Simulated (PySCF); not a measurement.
Gas-phase reaction: SbF5 + 5 H ⇌ Sb + 5 HF

Energies from PySCF, thermal terms from the rigid-rotor harmonic-oscillator model, ideal gas at 1 bar. † marks an energy on the PBE0/def2-TZVP geometry and frequencies; other levels use their own. MP2 freezes the core. Open shells (unrestricted): H (multiplicity 2), Sb (multiplicity 4); the rest are closed-shell singlets. Sb: scalar-relativistic def2 core potential, no spin-orbit coupling. MP2 isn't extrapolated to the basis-set limit; its ΔH°(298 K) is -895.3 kJ in def2-SVP and -922.9 kJ in def2-TZVPP. The harmonic model lacks anharmonicity and excited electronic states, which grow with temperature; levels with a mode under 35 cm⁻¹ are left out. Soft modes under 120 cm⁻¹ make the harmonic entropy rough for SbF5.

| level | ΔE electronic, kJ | ΔH°(298 K), kJ | ΔS°(298 K), J/K | ΔG°(800 K), kJ |
|---|---|---|---|---|
| BLYP/def2-TZVP† | -962 | -870 | 129 | -958 |
| M06-2X/def2-TZVP† | -981 | -890 | 129 | -978 |
| MP2/def2-TZVPP† | -1014 | -923 | 129 | -1011 |
| PBE/def2-SVP | -888 | -801 | 120 | -881 |
| PBE0/def2-SVP† | -1003 | -911 | 129 | -999 |
| PBE0/def2-TZVP | -959 | -867 | 129 | -956 |
| r2SCAN/def2-TZVP† | -914 | -822 | 129 | -911 |
| LDA/def2-TZVP† | -933 | -841 | 129 | -930 |
| ωB97M-V/def2-TZVP† | -966 | -874 | 129 | -963 |
| ωB97X-V/def2-TZVP† | -907 | -815 | 129 | -904 |
ΔH° is lowest at MP2/def2-TZVPP† and highest at PBE/def2-SVP. No reference value is set beside these.
